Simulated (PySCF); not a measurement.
Gas-phase reaction: 2 AlHCl2 + 2 H2 → Al2H6 + 2 Cl2

Energies from PySCF, thermal terms from the rigid-rotor harmonic-oscillator model, ideal gas at 1 bar. † marks an energy on the PBE0/def2-TZVP geometry and frequencies; other levels use their own. MP2 and CCSD(T) freeze the core. 6-31G* has spherical d functions here. All species are closed-shell singlets. AlHCl2, Al2H6: computed as isolated molecules; such fragments, hydroxides, amides, oligomers or adducts are transient or little studied in the gas. MP2 isn't extrapolated to the basis-set limit. CCSD(T) isn't extrapolated to the basis-set limit.

```json
[
 {"level": "BLYP/def2-TZVP†", "ΔH°(298 K), kJ": "791"},
 {"level": "CCSD(T)/def2-TZVPP†", "ΔH°(298 K), kJ": "___"},
 {"level": "HF/6-31G*", "ΔH°(298 K), kJ": "907"},
 {"level": "M06-2X/def2-TZVP†", "ΔH°(298 K), kJ": "846"},
 {"level": "MP2/def2-TZVPP†", "ΔH°(298 K), kJ": "879"},
 {"level": "PBE/def2-SVP", "ΔH°(298 K), kJ": "802"},
 {"level": "PBE/def2-TZVP†", "ΔH°(298 K), kJ": "776"},
 {"level": "PBE0/def2-TZVP", "ΔH°(298 K), kJ": "___"},
 {"level": "ωB97M-V/def2-TZVP†", "ΔH°(298 K), kJ": "___"},
 {"level": "ωB97X-V/def2-TZVP†", "ΔH°(298 K), kJ": "___"}
]
```

Problem. Fill in the missing entries.

Solution. 
- CCSD(T)/def2-TZVPP†, ΔH°(298 K), kJ: 833
- PBE0/def2-TZVP, ΔH°(298 K), kJ: 803
- ωB97M-V/def2-TZVP†, ΔH°(298 K), kJ: 824
- ωB97X-V/def2-TZVP†, ΔH°(298 K), kJ: 817
